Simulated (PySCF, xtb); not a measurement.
C2H3BO3, SMILES O=C1COB1O.

xtb with GFN2-xTB at its own geometry gives an orbital gap of 2.62 eV and a dipole moment of 0.94 D.

Geometry optimised at PBE0-D3(BJ)/def2-SVP. The structure was generated by enumeration, and PubChem lists no compound with its InChIKey, so it may never have been made. One conformer was computed; it need not be the lowest.

Question: What does CAM-B3LYP/def2-TZVP (PySCF) give? (Estimate from the structure and the level; the computed values follow.)

Answer: gap 7.93 eV (levels -8.67 and -0.75 eV), dipole 0.34 D.
